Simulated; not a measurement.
# Residual resistivity of an alloy: Al(111) with 4 layers of random Al-Zn, 2x2, part 2 of 2

Wanted: resistance against the alloy's length, first Al(111) with 4 layers of random Al-Zn, 2x2.

unnamed code; plane-wave DFT, PBE, PAW files; ballistic transport by layer matching (Landauer), zero bias; PAW set soft_1.

So far. Step 3 (With 8 alloy layers): Over the solved energies the transmission per spin lies between 3.57 and 3.66, out of 5.44 channels of the lead on average (up to 5.59).

## 4. With 12 alloy layers

In 12 layers a share of 0.75 of the sites is given to Zn at random. A fresh draw is used; the growth of the resistance with length is what counts.

System of this step: Al(111) with 12 layers of random Al-Zn, 2x2. The cell holds 72 atoms: 36 Al and 36 Zn. Cell: a = 5.725 Å, b = 5.725 Å, c = 42.068 Å, α = 90.0°, β = 90.0°, γ = 120.0°. It derives from Al. Regions: lead, 24 atoms (24 Al); scattering region, 48 atoms (36 Zn and 12 Al). The structure is stacked along c, and the current runs across the ab planes.

Contents of input.yaml:

```yaml
crystal:
  lattice:
    - [5.7246940741, 0.0, 0.0]
    - [-2.862347037, 4.957730497, 0.0]
    - [0.0, 0.0, 42.0677382451]
  atoms:
    - { symbol: Al, position: [0.0, 0.0, 0.0277777778] }
    - { symbol: Al, position: [0.0, 0.5, 0.0277777778] }
    - { symbol: Al, position: [0.5, 0.0, 0.0277777778] }
    - { symbol: Al, position: [0.5, 0.5, 0.0277777778] }
    - { symbol: Al, position: [0.1666666667, 0.3333333333, 0.0833333333] }
    - { symbol: Al, position: [0.1666666667, 0.8333333333, 0.0833333333] }
    - { symbol: Al, position: [0.6666666667, 0.3333333333, 0.0833333333] }
    - { symbol: Al, position: [0.6666666667, 0.8333333333, 0.0833333333] }
    - { symbol: Al, position: [0.3333333333, 0.1666666667, 0.1388888889] }
    - { symbol: Al, position: [0.3333333333, 0.6666666667, 0.1388888889] }
    - { symbol: Al, position: [0.8333333333, 0.1666666667, 0.1388888889] }
    - { symbol: Al, position: [0.8333333333, 0.6666666667, 0.1388888889] }
    - { symbol: Zn, position: [0.0, 0.0, 0.1944444444] }
    - { symbol: Zn, position: [0.0, 0.5, 0.1944444444] }
    - { symbol: Zn, position: [0.5, 0.0, 0.1944444444] }
    - { symbol: Zn, position: [0.5, 0.5, 0.1944444444] }
    - { symbol: Zn, position: [0.1666666667, 0.3333333333, 0.25] }
    - { symbol: Zn, position: [0.1666666667, 0.8333333333, 0.25] }
    - { symbol: Al, position: [0.6666666667, 0.3333333333, 0.25] }
    - { symbol: Zn, position: [0.6666666667, 0.8333333333, 0.25] }
    - { symbol: Zn, position: [0.3333333333, 0.1666666667, 0.3055555556] }
    - { symbol: Zn, position: [0.3333333333, 0.6666666667, 0.3055555556] }
    - { symbol: Zn, position: [0.8333333333, 0.1666666667, 0.3055555556] }
    - { symbol: Zn, position: [0.8333333333, 0.6666666667, 0.3055555556] }
    - { symbol: Zn, position: [0.0, 0.0, 0.3611111111] }
    - { symbol: Al, position: [0.0, 0.5, 0.3611111111] }
    - { symbol: Zn, position: [0.5, 0.0, 0.3611111111] }
    - { symbol: Zn, position: [0.5, 0.5, 0.3611111111] }
    - { symbol: Zn, position: [0.1666666667, 0.3333333333, 0.4166666667] }
    - { symbol: Zn, position: [0.1666666667, 0.8333333333, 0.4166666667] }
    - { symbol: Zn, position: [0.6666666667, 0.3333333333, 0.4166666667] }
    - { symbol: Zn, position: [0.6666666667, 0.8333333333, 0.4166666667] }
    - { symbol: Zn, position: [0.3333333333, 0.1666666667, 0.4722222222] }
    - { symbol: Zn, position: [0.3333333333, 0.6666666667, 0.4722222222] }
    - { symbol: Zn, position: [0.8333333333, 0.1666666667, 0.4722222222] }
    - { symbol: Al, position: [0.8333333333, 0.6666666667, 0.4722222222] }
    - { symbol: Al, position: [0.0, 0.0, 0.5277777778] }
    - { symbol: Zn, position: [0.0, 0.5, 0.5277777778] }
    - { symbol: Al, position: [0.5, 0.0, 0.5277777778] }
    - { symbol: Al, position: [0.5, 0.5, 0.5277777778] }
    - { symbol: Zn, position: [0.1666666667, 0.3333333333, 0.5833333333] }
    - { symbol: Zn, position: [0.1666666667, 0.8333333333, 0.5833333333] }
    - { symbol: Zn, position: [0.6666666667, 0.3333333333, 0.5833333333] }
    - { symbol: Zn, position: [0.6666666667, 0.8333333333, 0.5833333333] }
    - { symbol: Zn, position: [0.3333333333, 0.1666666667, 0.6388888889] }
    - { symbol: Zn, position: [0.3333333333, 0.6666666667, 0.6388888889] }
    - { symbol: Zn, position: [0.8333333333, 0.1666666667, 0.6388888889] }
    - { symbol: Zn, position: [0.8333333333, 0.6666666667, 0.6388888889] }
    - { symbol: Al, position: [0.0, 0.0, 0.6944444444] }
    - { symbol: Al, position: [0.0, 0.5, 0.6944444444] }
    - { symbol: Zn, position: [0.5, 0.0, 0.6944444444] }
    - { symbol: Al, position: [0.5, 0.5, 0.6944444444] }
    - { symbol: Zn, position: [0.1666666667, 0.3333333333, 0.75] }
    - { symbol: Al, position: [0.1666666667, 0.8333333333, 0.75] }
    - { symbol: Zn, position: [0.6666666667, 0.3333333333, 0.75] }
    - { symbol: Zn, position: [0.6666666667, 0.8333333333, 0.75] }
    - { symbol: Al, position: [0.3333333333, 0.1666666667, 0.8055555556] }
    - { symbol: Zn, position: [0.3333333333, 0.6666666667, 0.8055555556] }
    - { symbol: Al, position: [0.8333333333, 0.1666666667, 0.8055555556] }
    - { symbol: Zn, position: [0.8333333333, 0.6666666667, 0.8055555556] }
    - { symbol: Al, position: [0.0, 0.0, 0.8611111111] }
    - { symbol: Al, position: [0.0, 0.5, 0.8611111111] }
    - { symbol: Al, position: [0.5, 0.0, 0.8611111111] }
    - { symbol: Al, position: [0.5, 0.5, 0.8611111111] }
    - { symbol: Al, position: [0.1666666667, 0.3333333333, 0.9166666667] }
    - { symbol: Al, position: [0.1666666667, 0.8333333333, 0.9166666667] }
    - { symbol: Al, position: [0.6666666667, 0.3333333333, 0.9166666667] }
    - { symbol: Al, position: [0.6666666667, 0.8333333333, 0.9166666667] }
    - { symbol: Al, position: [0.3333333333, 0.1666666667, 0.9722222222] }
    - { symbol: Al, position: [0.3333333333, 0.6666666667, 0.9722222222] }
    - { symbol: Al, position: [0.8333333333, 0.1666666667, 0.9722222222] }
    - { symbol: Al, position: [0.8333333333, 0.6666666667, 0.9722222222] }
kpoints:
  mp_grid: { grid: [5, 5, 1] }
hamiltonian:
  xc: pbe
  pseudopotentials: { kind: paw, paw: { folder: soft_1 } }
scf:
  occupations: { method: fermi_dirac, width: 0.1 }
output:
  transmission:
    leads: [[0, 4]]
    kmesh: [10, 10]
    e_range: [-0.05, 0.05]
    de: 0.05
  write_potential: true
  write_density: true
  volumetric_format: npy
```

Launch:

```console
$ dft run input.yaml --threads 4 --pin off --max-ram 15360MiB --backend cpu --events-out ev --progress --plain --runs-dir out
```

Numbers of over 12 decimals in the logs are rounded to 6 here.

The log of the run:

```text
[...]
Crystal: 72 atoms, lattice volume = 1193.945 Å³
Basis set: ecut = 420 eV, 23469 PW (Γ)
Bands: 342, of which v1, the nominal top of the filled ones, is band 270 counted from 1 (269 counted from 0)
Symmetry: 1 space group operations
[...]
k-points: 13 of 25 (time reversal used)
[...]
SCF iter   1: F=—  HF=-138855.304051 eV  |F-HF|=—  |Δ(HF+E_count)|=         —  Δρ=5.86e-2  dr2=2.00e3  ethr=3.10e-3  ⟨swp⟩=8.2  Hψ=25429  notcnv=0  defer=231
[...]
SCF iter  13: F=-138833.740136 eV  HF=-138833.740136 eV  |F-HF|=1.06e-7  |Δ(HF+E_count)|=   9.02e-9  Δρ=2.01e-6  dr2=9.87e-8  ethr=1.85e-11  ⟨swp⟩=15.2  Hψ=21802  notcnv=0
SCF 1 converged in 13 iterations: F = -138833.740136 eV  dr2 = 9.87e-8
[...]
transmission: 312 of 3068 steps passed
transmission: 621 of 3068 steps passed
[...]
transmission: 3068 of 3068 steps passed
SCF converged after 13 iterations
Free energy (F): -138833.740136 eV
[...]
Internal energy: -138832.912449 eV  (E = F + TS)
E sigma→0 (E₀):  -138833.326293 eV
Entropy (-TS):   -0.827687 eV (-11.496 meV/atom)
Fermi energy:    8.834108 eV
[...]
--- Band table (eV; the first three rows and the last of 13) ---
  k-point 0: bands = [... 266 lower, 7.2828, 7.3709, 7.3989, 7.4176, 7.8168, 7.8392, 7.8601, 7.8929, ... 68 higher]
  k-point 1: bands = [... 266 lower, 7.9155, 7.9640, 7.9848, 8.0144, 8.0605, 8.2546, 8.2792, 8.3228, ... 68 higher]
  k-point 2: bands = [... 266 lower, 8.9194, 9.0865, 9.0877, 9.2219, 9.2698, 9.2969, 9.3212, 9.3897, ... 68 higher]
  k-point 12: bands = [... 266 lower, 8.6097, 8.6338, 8.6581, 8.9860, 8.9892, 9.0305, 9.0907, 9.3478, ... 68 higher]
--- Transmission ---
  basis      : 253 plane waves across, 59 finite elements along
  points     : 52, standing for a mesh of 10 x 10
[...]
channels       : 5.530000e0 a spin
[...]
junction   : crystal 0 to crystal 0, 0.70 to 40.43 Å
    transmission   : 3.511140e0 a spin
[...]
```

Elapsed: 18 min, on 4 threads of Intel Xeon Platinum 8259CL at 2.50GHz (Skylake/Cascade Lake), shared host; peak memory 8.7 GiB.

Numbers from this step:

```
free energy                                    : -138833.7401 eV
energy at zero smearing                        : -138833.3263 eV
Fermi energy                                   : 8.834 eV
transmission per spin nearest the Fermi level  : 3.511
open channels per spin nearest the Fermi level : 5.53
step of the lead's potential                   : 8.4 meV
```

Per spin. Table of transmission, zone mean by energy, zero at the Fermi level:

| energy (eV) | transmission, zone mean |
| --- | --- |
| -0.0500 | 3.44 |
| 0.0000 | 3.51 |
| 0.0500 | 3.50 |

Over the solved energies the transmission per spin lies between 3.44 and 3.51, out of 5.45 channels of the lead on average (up to 5.59).

## 5. Resistance against length

This step: plane-wave DFT, PBE, PAW files; ballistic transport by layer matching (Landauer), zero bias; residual resistivity from the slope of the area resistance, atoms on the host's lattice; PAW set soft_1.

This step gave:

| Item | Value |
| --- | --- |
| resistivity | 4.358 µΩ cm |
| intercept | 0.2576 fΩ m² |
| scatter about the fit | 6.20e-4 fΩ m² |

Resistance, by row:

| run | length (Å) | T | channels N | RA (fΩ m²) |
| --- | --- | --- | --- | --- |
| n4 | 9.348 | 3.795 | 5.49 | 0.2979 |
| n8 | 18.7 | 3.613 | 5.437 | 0.34 |
| n12 | 28.05 | 3.483 | 5.45 | 0.3794 |

Table of area resistance by length of the alloy:

| length of the alloy (Å) | area resistance (fΩ m²) |
| --- | --- |
| 9.35 | 0.298 |
| 18.70 | 0.340 |
| 28.05 | 0.379 |

The area resistance goes from 0.30 to 0.38 fΩ m² between 9.3 and 28.0 Å, a slope of 4.4 µΩ cm.

By hand from the end points: (0.3794 − 0.2979) fΩ m² / (28.05 − 9.35) Å = 4.4 µΩ cm, since 1 fΩ m² per Å is 1000 µΩ cm.

## 6. Outcome

| Property | Result |
| --- | --- |
| resistivity from the slope | 4.36 µΩ cm |
| area resistance over 9.35 Å | 0.298 fΩ m² |
| area resistance over 18.7 Å | 0.340 fΩ m² |
| area resistance over 28.0 Å | 0.379 fΩ m² |

What this shows: The slope gives 4.4 µΩ cm. The points scatter by 6.2e-4 fΩ m² about the line, with one random draw a length in a 2x2 cell, so the slope is a rough value. Read with a model of isotropic scattering on a spherical Fermi surface and the lead's 1.5×10¹⁵ S/m², this slope means a mean free path near 132 Å (a rough figure, since the alloy's own channel count differs); over these lengths the model's slope is 1.15 times its bulk resistivity, which would be 3.8 µΩ cm. The atoms sit on the host's lattice, so scattering by size misfit is left out. With 75 % of Zn, whose own structure is another, this is a hypothetical phase.

[Logs are printed without paths, hosts, clocks, repeated set-up lines and the standing remarks that a program may print on its own settings, such as how far it seeks lower states.]

[Hosts, paths, dates, database ids (printed as entryN), source tags and the programs' standing remarks are cut or masked in the printed files.]
